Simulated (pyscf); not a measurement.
Optimised with ωB97X-D3(BJ)/def2-SVP in PySCF. Correlated levels are frozen-core, on RHF or UHF. ΔMP2 is the change of the MP2 total energy from the triple- to the quadruple-zeta basis.

### Question
Estimate by transition-state theory (the high-pressure limit) the rate constant of `[CH2]=[CH][BrH+]` → `[CH3][CH+][Br]` (singlet surface; Br–H broken, C–H formed) at 600 K, with CCSD(T)/def2-TZVPP + ΔMP2(QZVPP) energies (ideal gas, 1 atm, RRHO with modes under 100 cm⁻¹ raised to 100, one conformer, R ln 2 for chiral ones without a mode under 150 cm⁻¹; no tunnelling).

### Answer
The electronic barrier is 23.2 kcal/mol and the thermal terms add -0.8, so ΔG‡ = 22.4 kcal/mol. With k_BT/h = 1.25e+13 s⁻¹ and RT = 1.192 kcal/mol, k = 8.5e+04 s⁻¹; so small a molecule is far into fall-off at 1 atm, where the true rate is lower. Wigner's tunnelling factor for 1074i cm⁻¹ would be 1.28. A shift of 1 kcal/mol in the barrier changes k by a factor 2.3. H₂C=CH–BrH⁺ lies 20.4 kcal/mol over its isomer cyclic C₂H₄Br+ (SMILES C1C[Br+]1) (electronic energy, ωB97M-D3(BJ)). One saddle was located; it need not be the lowest between these sides. The CCSD(T) − MP2 part came from the unnamed code, without density fitting, on the same reference. The frozen core leaves the outer d or s,p core shells of the metals and heavy elements correlated in the MP2 and CC values, and def2-TZVPP describes them poorly, which can shift differences by a few kcal/mol. Elements up to Kr have no core potential and no relativistic terms here.
